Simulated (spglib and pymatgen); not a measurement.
Space group Ima2 (No. 46); a = 23.169 Å, b = 5.518 Å, c = 5.415 Å, α = 90.00°, β = 90.00°, γ = 90.00°

| atom | site | symmetry | x | y | z |
|---|---|---|---|---|---|
| Sr | 8c | 1 | 0.6512 | 0.0153 | 0.4978 |
| Dy | 4a | ..2 | 0.0000 | 0.0000 | 0.5003 |
| Ga | 4b | m.. | 0.2500 | 0.4317 | 0.4589 |
| Cu | 8c | 1 | 0.0715 | 0.0006 | 0.0004 |
| O | 8c | 1 | 0.0611 | 0.7489 | 0.2497 |
| O | 8c | 1 | 0.6762 | 0.0446 | 0.0235 |
| O | 8c | 1 | 0.0649 | 0.2505 | 0.2503 |
| O | 4b | m.. | 0.2500 | 0.3834 | 0.1070 |

**Question.** With the formal charges Sr +2, Dy +3, Ga +3, Cu +2, O -2, give the electrostatic site potentials and the Ewald energy per formula unit.

**Answer.** Ewald energy -340.82 eV per Sr2DyGaCu2O7 (-32885 kJ/mol). Potentials: Sr (8c) -19.45 V, Dy (4a) -29.26 V, Ga (4b) -33.66 V, Cu (8c) -26.05 V, O (8c at 0.061, 0.749, 0.250) 21.90 V, O (8c at 0.676, 0.045, 0.024) 21.58 V, O (8c at 0.065, 0.250, 0.250) 21.81 V, O (4b) 24.87 V (zero of potential: the cell average). This is the point-charge term alone, without repulsion, polarisation or covalency.

Structure: Materials Project mp-653925, relaxed with DFT. Worked out with spglib and pymatgen to 0.01 Å.
